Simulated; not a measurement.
# RbTeH: complex band structure

Wanted: the relaxed cell of RbTeH, its band edges and its decay constants. It is built by putting Te for O, Rb for Cs in the CsHO structure of space group Cmc2_1, with the volume rescaled by atomic radii. The parent structure comes from the Materials Project.

Program: an electronic-structure code. Level of theory: PBE DFT, plane waves, PAW files, in the first sound run; inputs show where later runs differ. Results are calculated unless marked as measured.

This is a report of a sequence of runs, with most program output left out.

The structure was built from a prototype and need not be the compound's stable phase.

## (1) Starting point

Symmetry: Cmc2_1, No. 36, orthorhombic system. The conventional cell has a = 4.521 Å, b = 11.905 Å, c = 4.711 Å, α = 90.00°, β = 90.00°, γ = 90.00°. Nearest to Rb lie 4 H at 3.11 to 3.12 Å and 7 Te at 3.22 to 3.55 Å. Nearest to H lie 2 Te at 1.02 to 2.19 Å and 2 H at 2.48 Å and 4 Rb at 3.11 to 3.12 Å. Nearest to Te lie 3 H at 1.02 to 3.44 Å and 7 Rb at 3.22 to 3.55 Å. It derives from CsHO. Te for O, Rb for Cs in the CsHO structure of space group Cmc2_1. Farther neighbours and most contacts between anions are not listed.

## (2) Relaxing the new crystal

The substituted atoms don't fit the parent's cell, so cell and atoms relax together. A small smearing keeps the run stable in case the gap closes on the way.

File input.yaml:

```yaml
crystal:
  lattice:
    - [2.2603377998, -5.9525613707, 0.0]
    - [2.2603377998, 5.9525613707, 0.0]
    - [0.0, 0.0, 4.7110146139]
  atoms:
    - { symbol: Rb, position: [0.86162892, 0.13837108, 0.73668941] }
    - { symbol: Rb, position: [0.13837108, 0.86162892, 0.23668941] }
    - { symbol: H, position: [0.53301267, 0.46698733, 0.6076027] }
    - { symbol: H, position: [0.46698733, 0.53301267, 0.1076027] }
    - { symbol: Te, position: [0.59165904, 0.40834096, 0.76542289] }
    - { symbol: Te, position: [0.40834096, 0.59165904, 0.26542289] }
kpoints:
  mp_grid: { grid: [6, 6, 6] }
scf:
  occupations: { method: gaussian, width: 0.03 }
hamiltonian:
  xc: pbe
output:
  forces: true
  stress: true
relax:
  f_tol: 0.02
  max_steps: 60
  cell: {}
```

On the command line:

```sh
$ dft run input.yaml --threads 2 --pin off --max-ram 4096MiB --backend cpu --events-out ev --progress --plain --runs-dir out
```

Elapsed: 2.7 min, on 2 threads of Arm Neoverse V2, shared host; peak memory 0.62 GiB; 5.4 min of CPU time.

Step by step:

```tsv
step	energy less that of the first step (eV)	largest force component (eV/Å)	pressure (GPa)	volume (Å³)
1	0.0000	38.1811	63.37	126.77
2	-19.4037	7.6334	25.44	133.63
3	-22.3673	4.0853	13.58	148.59
4	-23.9378	0.4034	5.08	163.78
5	-24.1206	0.5229	2.63	171.88
6	-24.3739	0.2465	0.41	190.97
7	-24.3983	0.0578	-0.24	199.47
8	-24.4040	0.0354	-0.08	198.69
9	-24.4104	0.0196	0.05	197.26
10	-24.4109	0.0050	-0.01	197.48
11	-24.4111	0.0022	0.00	197.32
12*	-24.5029	0.0068	0.65	197.32
13	-24.5229	0.0125	0.28	204.09
14	-24.5304	0.0080	0.04	210.76
15	-24.5312	0.0735	-0.06	212.12
16	-24.5311	0.0392	0.00	213.28
17	-24.5316	0.0050	-0.02	213.61
18	-24.5318	0.0035	-0.01	213.42
19*	-24.5350	0.0040	-0.01	213.42
```

Relaxation steps marked * repeat the geometry before them on a plane-wave basis chosen anew for their cell, so energy and pressure can jump there.

The run keeps the 4 symmetry operations that it works with, so distortions that break them were not tested.

```tsv
cell as run	before	after	change
a (Å)	6.367	7.857	+23.4 %
b (Å)	6.367	7.857	+23.4 %
c (Å)	4.711	5.542	+17.6 %
γ (°)	138.41	141.41	+2.2 %
volume (Å³/atom)	21.13	35.57	+68.3 %
```

The atoms that moved most (Å, as changes of fractional coordinates times the final cell):

```tsv
atom	dx	dy	dz	length
Te5	0.000	-0.449	-0.022	0.450
Te6	0.000	0.449	-0.022	0.450
Rb2	0.000	0.231	0.116	0.258
Rb1	0.000	-0.231	0.116	0.258
H4	0.000	-0.091	-0.094	0.130
H3	0.000	0.091	-0.094	0.130
```

The relaxed structure:

```xyz
6
Lattice="2.5964 -7.4153 0.0000 2.5964 7.4153 0.0000 0.0000 0.0000 5.5424" Properties=species:S:1:pos:R:3 pbc="T T T"
Rb    2.5964   -5.5941    4.1987
Rb    2.5964    5.5941    1.4275
H     2.5964   -0.3990    3.2740
H     2.5964    0.3990    0.5028
Te    2.5964   -1.8084    4.2202
Te    2.5964    1.8084    1.4490
```

This step gave:

- free energy: -20529.3419 eV
- Fermi energy: 4.175 eV
- pressure: -0.01429 GPa

The largest force component on a free atom ends at 0.0040 eV/Å.

## (3) The bulk crystal and its band edges

The energy window and the wavevectors of the next steps follow from the band edges, so these are searched first, off the mesh as well.

File input.yaml:

```yaml
crystal:
  lattice:
    - [2.59637539, -7.4153391081, 0.0]
    - [2.59637539, 7.4153391081, 0.0]
    - [0.0, 0.0, 5.5424098229]
  atoms:
    - { symbol: Rb, position: [0.8771981771, 0.1228018229, 0.7575529529] }
    - { symbol: Rb, position: [0.1228018229, 0.8771981771, 0.2575529529] }
    - { symbol: H, position: [0.5269044458, 0.4730955542, 0.5907161876] }
    - { symbol: H, position: [0.4730955542, 0.5269044458, 0.0907161876] }
    - { symbol: Te, position: [0.6219395894, 0.3780604106, 0.7614458595] }
    - { symbol: Te, position: [0.3780604106, 0.6219395894, 0.2614458595] }
kpoints:
  mp_grid: { grid: [6, 6, 6] }
  band_path: { path: [VBM, CBM], npoints: 30 }
scf:
  occupations: { method: fixed }
hamiltonian:
  xc: pbe
output:
  eigenvalues: true
  write_potential: true
  write_density: true
  volumetric_format: npy
```

Run time: 36 s. Hardware: 2 threads; peak memory 0.56 GiB.

Numbers from this step:

| Property | Result |
| --- | --- |
| free energy | -20529.3420 eV |
| Fermi energy | 3.026 eV |
| gap on the k-mesh | 2.299 eV |
| gap on path | 2.299 eV, by band count; negative where bands overlap |
| direct gap on path | 2.465 eV |
| edge places on path | 0, 1.210 1/A along the path |

Electronic bands along the path, in eV, zero at the Fermi level (highest filled level under fixed occupations); v1 is the highest filled band, c1 the lowest empty one:

```tsv
point	v4	v3	v2	v1	c1	c2	c3	c4
VBM	-0.69	-0.43	-0.38	0.00	3.12	3.47	3.82	3.88
halfway	-1.40	-1.04	-0.52	-0.51	3.37	3.72	4.25	4.99
CBM	-0.37	-0.29	-0.29	-0.17	2.30	3.01	3.44	3.73
```

The searched edges give 2.30 eV, as on the mesh.

## (4) Decaying states in the gap, plane (001), k-mesh 6×6×4

This step: PBE DFT, plane waves, PAW files; complex bands by layer matching along the plane's normal.

The same crystal is laid in a cell whose first two vectors span the (001) plane (indices of the standard conventional cell, whose axes can be ordered otherwise than in the bulk input). At fixed energy and wavevector in the plane the solver finds all kz, real and complex. A few wavevectors are listed, (0, 0), (-0.5, 0) and (0.5, 0) (two of them one point) in units of the plane's reciprocal vectors; the slowest state needn't be among them.

File input.yaml:

```yaml
crystal:
  lattice:
    - [7.856743553, 0.0, 0.0]
    - [1.71602016, 4.901013719, 0.0]
    - [0.0, 0.0, 5.542409823]
  atoms:
    - { symbol: Rb, position: [0.7543963542, 0.1228018229, 0.7575529529] }
    - { symbol: Rb, position: [0.2456036458, 0.8771981771, 0.2575529529] }
    - { symbol: H, position: [0.0538088916, 0.4730955542, 0.5907161876] }
    - { symbol: H, position: [0.9461911084, 0.5269044458, 0.0907161876] }
    - { symbol: Te, position: [0.2438791788, 0.3780604106, 0.7614458595] }
    - { symbol: Te, position: [0.7561208212, 0.6219395894, 0.2614458595] }
kpoints:
  mp_grid: { grid: [6, 6, 4] }
scf:
  occupations: { method: fixed }
hamiltonian:
  xc: pbe
output:
  eigenvalues: true
  transmission:
    leads: [[0, 0]]
    kpoints: [[0.0, 0.0], [-0.5, 0.0], [0.5, 0.0]]
    e_range: [-1.0, 3.3]
    de: 0.09
```

It took 2.3 min on 2 threads; peak memory 1.2 GiB; 3.8 min of CPU time.

This step gave:

```
free energy                                               : -20529.3418 eV
level to which the leads are filled                       : 1.149 eV from the Fermi level
decay constant at the filling level, zone centre          : 0.2220 Å⁻¹
decay constant at the filling level, slowest listed point : 0.222 Å⁻¹
```

K parallel (0, 0); values up to 1.5 1/Å, a degenerate pair printed once or twice; energies at which all values exceed this have no row. Im kz of the slowest decaying states against energy, zero at the highest filled level on the SCF mesh:

```tsv
energy (eV)	decay 1 (Å⁻¹)	decay 2 (Å⁻¹)	decay 3 (Å⁻¹)	decay 4 (Å⁻¹)
-1.00	0.0672	0.472	0.524	0.856
-0.82	0.458	0.466	0.843	0.863
-0.64	0.364	0.457	0.829	0.847
-0.46	0.180	0.445	0.815	0.831
-0.28	0.0353	0.0801	0.151	0.428
-0.19	0.101	0.215	0.256	0.417
-0.01	0.157	0.265	0.321	0.372
0.17	0.187	0.354	0.364	0.439
0.35	0.207	0.375	0.406	0.479
0.53	0.218	0.381	0.442	0.508
0.71	0.225	0.384	0.467	0.528
0.89	0.227	0.383	0.486	0.544
1.07	0.224	0.379	0.500	0.555
1.16	0.222	0.377	0.505	0.560
1.34	0.214	0.369	0.514	0.567
1.52	0.202	0.359	0.519	0.572
1.70	0.185	0.346	0.523	0.575
1.88	0.161	0.330	0.525	0.568
2.06	0.126	0.310	0.525	0.541
2.24	0.0650	0.286	0.512	0.523
2.42	0.256	0.482	0.520	0.537
2.51	0.238	0.466	0.518	0.525
2.69	0.193	0.433	0.502	0.513
2.87	0.123	0.396	0.476	0.506
3.05	0.0629	0.355	0.449	0.499
3.23	0.0842	0.308	0.420	0.490
```

K parallel (-0.5, 0); values up to 1.5 1/Å, a degenerate pair printed once or twice; energies at which all values exceed this have no row. Table of Im kz of the slowest decaying states by energy, zero at the highest filled level on the SCF mesh:

```tsv
energy (eV)	decay 1 (Å⁻¹)	decay 2 (Å⁻¹)	decay 3 (Å⁻¹)	decay 4 (Å⁻¹)
-1.00	0.290	0.334	0.526	0.812
-0.82	0.173	0.265	0.461	0.797
-0.64	0.110	0.366	0.781	0.864
-0.46	0.159	0.292	0.764	0.849
-0.28	0.174	0.313	0.352	0.747
-0.19	0.209	0.372	0.385	0.738
-0.01	0.254	0.401	0.465	0.721
0.17	0.235	0.282	0.420	0.511
0.35	0.301	0.312	0.434	0.543
0.53	0.314	0.360	0.442	0.566
0.71	0.323	0.392	0.446	0.582
0.89	0.328	0.416	0.447	0.595
1.07	0.331	0.433	0.444	0.598
1.16	0.332	0.440	0.440	0.586
1.34	0.332	0.431	0.451	0.562
1.52	0.329	0.418	0.458	0.536
1.70	0.325	0.400	0.462	0.508
1.88	0.320	0.378	0.465	0.478
2.06	0.313	0.350	0.445	0.465
2.24	0.304	0.315	0.409	0.464
2.42	0.271	0.294	0.367	0.460
2.51	0.245	0.288	0.344	0.458
2.69	0.175	0.283	0.453	0.482
2.87	0.242	0.446	0.456	0.602
3.05	0.124	0.232	0.428	0.438
3.23	0.211	0.398	0.428	0.589
```

K parallel (0.5, 0); values up to 1.5 1/Å, a degenerate pair printed once or twice; energies at which all values exceed this have no row. The Im kz of the slowest decaying states by energy, zero at the highest filled level on the SCF mesh:

```tsv
energy (eV)	decay 1 (Å⁻¹)	decay 2 (Å⁻¹)	decay 3 (Å⁻¹)	decay 4 (Å⁻¹)
-1.00	0.290	0.334	0.526	0.812
-0.82	0.173	0.265	0.461	0.797
-0.55	0.238	0.294	0.772	0.857
-0.37	0.118	0.140	0.327	0.756
-0.19	0.209	0.372	0.385	0.738
-0.01	0.254	0.401	0.465	0.721
0.08	0.168	0.269	0.411	0.491
0.26	0.279	0.292	0.428	0.529
0.44	0.308	0.338	0.438	0.555
0.71	0.323	0.392	0.446	0.582
0.89	0.328	0.416	0.447	0.595
1.16	0.332	0.440	0.440	0.586
1.34	0.332	0.431	0.451	0.562
1.52	0.329	0.418	0.458	0.536
1.79	0.323	0.390	0.464	0.493
1.97	0.316	0.364	0.462	0.465
2.15	0.308	0.333	0.427	0.465
2.42	0.271	0.294	0.367	0.460
2.60	0.214	0.284	0.317	0.456
2.78	0.123	0.264	0.450	0.469
3.05	0.124	0.232	0.428	0.438
3.23	0.211	0.398	0.428	0.589
```

At the listed wavevectors the last open channel is at -0.01 eV and the next at +2.33 eV on the grid. At +1.16 eV, the grid energy nearest the filling level (the middle of the gap on the SCF mesh), the slowest state at the listed wavevectors decays with κ = 0.222 Å⁻¹, its amplitude falling by e over 4.5 Å. Through 1 nm of this crystal that state's transmission falls by exp(−2 × 0.222 Å⁻¹ × 10 Å) = 0.012.

## (5) Decay over the two-dimensional zone

The listed points could miss the slowest state, so one energy near mid-gap is solved on a mesh of 6×8.

Changes to input.yaml since step 4:

```diff
@@ -20,6 +20,2 @@
   eigenvalues: true
-  transmission:
-    leads: [[0, 0]]
-    kpoints: [[0.0, 0.0], [-0.5, 0.0], [0.5, 0.0]]
-    e_range: [-1.0, 3.3]
-    de: 0.09
+  transmission: { leads: [[0, 0]], kmesh: [6, 8], e_range: [1.15, 1.16], de: 0.05 }
```

Wall time 98 s (2 threads); peak memory 1.1 GiB; 3.2 min of CPU time.

Numbers from this step:

| Quantity | Value |
| --- | --- |
| least decay constant on the mesh | 0.2223 Å⁻¹ |

Slowest decay constant (1/Å; 0 where a channel is open) over k1 and k2. At 1.1500 eV from the Fermi level.

Ten even steps from '_' (0.222) to '@' (0.464):
```
@@##%%@@@@@@
######****##
++++==::::==
==--..__..--
++==::::==++
####****####
@@@@@@@@%%##
############
```
Columns: k1 (b1) from -0.5 to 0.333; rows upwards: k2 (b2) from -0.5 to 0.375.

The least value on the mesh is 0.222 Å⁻¹ at +1.15 eV. At that energy the listed points give about 0.222 Å⁻¹ by interpolation, so the mesh holds no clearly slower state.

## (6) Complex bands, plane (010), k-mesh 4×6×6

The same for the (010) plane, at (0, 0) and (0.5, 0), to see how the decay depends on direction.

File input.yaml:

```yaml
crystal:
  lattice:
    - [5.542409823, 0.0, 0.0]
    - [0.0, 5.19275078, 0.0]
    - [0.0, 2.59637539, 7.415339108]
  atoms:
    - { symbol: Rb, position: [0.7575529529, 0.8771981771, 0.2456036458] }
    - { symbol: Rb, position: [0.2575529529, 0.1228018229, 0.7543963542] }
    - { symbol: H, position: [0.5907161876, 0.5269044458, 0.9461911084] }
    - { symbol: H, position: [0.0907161876, 0.4730955542, 0.0538088916] }
    - { symbol: Te, position: [0.7614458595, 0.6219395894, 0.7561208212] }
    - { symbol: Te, position: [0.2614458595, 0.3780604106, 0.2438791788] }
kpoints:
  mp_grid: { grid: [4, 6, 6] }
scf:
  occupations: { method: fixed }
hamiltonian:
  xc: pbe
output:
  eigenvalues: true
  transmission:
    leads: [[0, 0]]
    kpoints: [[0.0, 0.0], [0.5, 0.0]]
    e_range: [-1.0, 3.3]
    de: 0.07
```

Elapsed: 63 s, on 2 threads; peak memory 0.83 GiB.

Numbers from this step:

| Quantity | Value |
| --- | --- |
| decay constant at the filling level, zone centre | 0.2407 Å⁻¹ |
| decay constant at the filling level, slowest listed point | 0.2407 Å⁻¹ |

K parallel (0, 0); values up to 1.5 1/Å, a degenerate pair printed once or twice; energies at which all values exceed this have no row. Im kz of the slowest decaying states against energy, zero at the highest filled level on the SCF mesh:

```tsv
energy (eV)	decay 1 (Å⁻¹)	decay 2 (Å⁻¹)	decay 3 (Å⁻¹)	decay 4 (Å⁻¹)
-1.0000	0.288	0.393	0.745	0.748
-0.7200	0.0988	0.320	0.665	0.724
-0.5100	0.188	0.409	0.706	0.727
-0.2300	0.0910	0.151	0.684	0.753
-0.0200	0.201	0.282	0.668	0.733
0.2600	0.235	0.323	0.342	0.645
0.4700	0.247	0.363	0.391	0.627
0.7500	0.252	0.374	0.440	0.602
1.0300	0.246	0.372	0.465	0.574
1.2400	0.237	0.365	0.475	0.552
1.5200	0.216	0.349	0.480	0.519
1.7300	0.193	0.332	0.479	0.492
2.0100	0.146	0.302	0.451	0.473
2.2200	0.0793	0.274	0.415	0.458
2.5000	0.226	0.360	0.407	0.452
2.7800	0.157	0.287	0.346	0.434
2.9900	0.0498	0.206	0.291	0.417
3.2700	0.0727	0.185	0.392	0.529
```

K parallel (0.5, 0); values up to 1.5 1/Å, a degenerate pair printed once or twice; energies at which all values exceed this have no row. Im kz of the slowest decaying states against energy, zero at the highest filled level on the SCF mesh:

```tsv
energy (eV)	decay 1 (Å⁻¹)	decay 2 (Å⁻¹)	decay 3 (Å⁻¹)	decay 4 (Å⁻¹)
-1.0000	0.101	0.687	0.981	1.14
-0.7200	0.0703	0.584	0.991	1.08
-0.5100	0.229	0.425	1.02	-
-0.2300	0.304	0.468	0.997	1.48
-0.0200	0.335	0.561	0.980	1.46
0.2600	0.360	0.615	0.956	1.43
0.4700	0.371	0.637	0.939	1.41
0.7500	0.378	0.653	0.914	1.38
1.0300	0.378	0.660	0.889	1.35
1.2400	0.373	0.662	0.870	1.33
1.5200	0.361	0.660	0.844	1.30
1.7300	0.348	0.655	0.824	1.28
2.0100	0.323	0.647	0.796	1.25
2.2200	0.298	0.638	0.774	1.22
2.5000	0.253	0.625	0.744	1.19
2.7800	0.184	0.608	0.712	1.16
2.9900	0.0867	0.595	0.687	1.13
3.2700	0.574	0.653	1.09	1.34
```

At the listed wavevectors the last open channel is at -0.02 eV and the next at +2.36 eV on the grid. At +1.17 eV, the grid energy nearest the filling level (the middle of the gap on the SCF mesh), the slowest state at the listed wavevectors decays with κ = 0.241 Å⁻¹, its amplitude falling by e over 4.2 Å; the first such run, plane (001), gave 0.222 Å⁻¹.

(Continued in part 2 of 2.)

[Logs are printed without paths, hosts, clocks, repeated set-up lines and the standing remarks that a program may print on its own settings, such as how far it seeks lower states.]

[Hosts, paths, dates, database ids (printed as entryN), source tags and the programs' standing remarks are cut or masked in the printed files.]
